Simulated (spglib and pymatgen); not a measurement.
## Mn2Ga5: a form to analyse

Data:

```cif
data_Ga10Mn4
_chemical_formula_sum 'Mn4 Ga10'
_space_group_name_H-M_alt 'P 1'
_space_group_IT_number 1
_cell_length_a 8.84707
_cell_length_b 8.84707
_cell_length_c 2.70191
_cell_angle_alpha 90.000
_cell_angle_beta 90.000
_cell_angle_gamma 90.000
loop_
_space_group_symop_operation_xyz
  'x, y, z'
loop_
_atom_site_label
_atom_site_type_symbol
_atom_site_fract_x
_atom_site_fract_y
_atom_site_fract_z
_atom_site_occupancy
Mn1 Mn 0.67865 0.17865 0.50000 1
Mn2 Mn 0.32135 0.82135 0.50000 1
Mn3 Mn 0.82135 0.67865 0.50000 1
Mn4 Mn 0.17865 0.32135 0.50000 1
Ga1 Ga 0.50000 0.00000 0.00000 1
Ga2 Ga 0.00000 0.50000 0.00000 1
Ga3 Ga 0.56478 0.70687 0.00000 1
Ga4 Ga 0.43522 0.29313 0.00000 1
Ga5 Ga 0.29313 0.56478 0.00000 1
Ga6 Ga 0.70687 0.43522 0.00000 1
Ga7 Ga 0.06478 0.79313 0.00000 1
Ga8 Ga 0.93522 0.20687 0.00000 1
Ga9 Ga 0.79313 0.93522 0.00000 1
Ga10 Ga 0.20687 0.06478 0.00000 1
```

**Question.** What is the symmetry of this crystal? Give space group, standard cell and sites.

**Answer.** Tetragonal, point group 4/mmm, Pearson symbol tP14; the primitive cell holds 14 atoms. Sites, in one of the equivalent choices of origin:

Space group P4/mbm (No. 127); a = b = 8.8471 Å, c = 2.7019 Å, α = β = γ = 90.00°

```csv
atom,site,symmetry,x,y,z
Mn,4h,m.2m,0.1786,0.3214,0.5000
Ga,2d,m.mm,0.0000,0.5000,0.0000
Ga,8i,m..,0.2069,0.0648,0.0000
```

The structure is the DFT-relaxed one (GGA, GGA+U or r2SCAN) of Materials Project entry mp-607225. (spglib and pymatgen; tolerance 0.01 Å.)
